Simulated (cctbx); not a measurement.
**What is wrong with this refinement?**

Cell a = 12.9410 Å, b = 3.2420 Å, c = 8.6900 Å, α = 90.00°, β = 99.99°, γ = 90.00°; space group C2/m (no. 12). The compound is Ga4N3.

Simulated single-crystal data (cctbx): Ga Kα, λ = 1.3414 Å, to d = 0.83 Å, 50 % of the full sphere, strongest reflection 40000 counts, noise from counting, a 6 % proportional error and a noise floor of 2 counts (s.d.); no absorption.

An anisotropic refinement with weights 1/σ² prints:

```text
Rint 0.040, 346 unique reflections to 0.83 A
cycle     R1     wR2    GooF  max shift (A)
   1  0.1697  0.4721   7.972   0.06037
   4  0.0854  0.2388   4.033   0.00009
final R1 0.0854 wR2 0.2388 GooF 4.033  parameters 38  data/parameter 9.1
atom        x        y        z      Ueq    occ   su(xyz)  su(Uiso or U11)
Ga1    0.83873  0.50000  0.55494   0.0067  1.000  0.00024  0.0014
Ga2    0.77702  0.00000  0.82293   0.0344  1.000  0.00049  0.0019
Ga3    0.56196  0.00000  0.73024   0.0253  1.000  0.00034  0.0020
Ga4    0.00000  0.00000  0.50000   0.0161  1.000  0.00000  0.0020
Ga5    0.00000  0.00000  0.00000   0.0151  1.000  0.00000  0.0019
N1     0.67688  0.50000  0.64721   0.0229  1.000  0.00222  0.0095
N2     0.93726  0.00000  0.72527   0.0416  1.000  0.00305  0.0086
difference map: max 8.30 min -1.70 rms 0.59
Q1    0.1465  0.5000  0.9899    4    8.78  2.33 A from Ga3
Q2    0.0000  0.0000  0.5000    2    2.99  0.00 A from Ga4
Q3    0.0830  0.5000  0.7279    4    2.78  0.28 A from Ga3
Q4    0.0878  0.0000  0.2632    4    2.49  0.36 A from N2
Q5    0.0000  0.0000  0.0000    2    2.25  0.00 A from Ga5
Q6    0.2261  0.0000  0.1881    4    1.67  0.10 A from Ga2
```

Q: Accept it or mend it, and why?

Mend it. The fault: an atom left out, N at (0.6477, 0, 0.9919). Against the right model at the same level, R1 goes from 0.0224 to 0.0854 and GooF from 0.97 to 4.03 and the top difference peak, 8.8 e/Å³, lies 2.33 Å from Ga3. Q1 is the missing atom. With scattering power missing, scale and phases suffer, so peaks may also grow on the heavy atoms.

The compound is Ga4N3. The right model at the same level gives:

```text
Rint 0.040, 346 unique reflections to 0.83 A
cycle     R1     wR2    GooF  max shift (A)
   1  0.1260  0.3765   6.420   0.12096
   2  0.0224  0.0572   0.975   0.00036
final R1 0.0224 wR2 0.0572 GooF 0.975  parameters 44  data/parameter 7.9
atom        x        y        z      Ueq    occ   su(xyz)  su(Uiso or U11)
Ga1    0.83841  0.50000  0.55471   0.0091  1.000  0.00006  0.0003
Ga2    0.77687  0.00000  0.82290   0.0371  1.000  0.00012  0.0004
Ga3    0.56297  0.00000  0.73046   0.0268  1.000  0.00008  0.0005
Ga4    0.00000  0.00000  0.50000   0.0170  1.000  0.00000  0.0005
Ga5    0.00000  0.00000  0.00000   0.0172  1.000  0.00000  0.0005
N1     0.64675  0.00000  0.99121   0.0333  1.000  0.00060  0.0026
N2     0.67605  0.50000  0.64926   0.0219  1.000  0.00047  0.0020
N3     0.93151  0.00000  0.73162   0.0419  1.000  0.00064  0.0025
difference map: max 0.78 min -0.68 rms 0.17
Q1    0.1916  0.0000  0.0388    4    0.80  1.20 A from Ga2
Q2    0.1326  0.5000  0.3115    4    0.76  1.16 A from Ga1
Q3    0.1615  0.0000  0.5439    4    0.70  0.90 A from N2
Q4    0.1581  0.0000  0.9255    4    0.67  1.73 A from N1
Q5    0.0500  0.0000  0.4156    4    0.52  1.06 A from Ga4
Q6    0.2208  0.4056  0.6247    8    0.49  1.47 A from N2
```

The model was made for the exercise: a known structure type with other elements put in, its volume estimated, not relaxed; displacement parameters are assumed.

What the underlying runs cost (cctbx, Ga4N3), all on 1 thread of Intel Xeon Platinum 8259CL at 2.50GHz (Skylake/Cascade Lake), shared host:

| run | wall time |
| --- | --- |
| refinement | 0.42 s |
| refinement (altered settings) | 0.48 s |

[Middle refinement cycles are left out of these outputs.]

[Logs are printed without paths, hosts, clocks, repeated set-up lines and the standing remarks that a program may print on its own settings, such as how far it seeks lower states.]
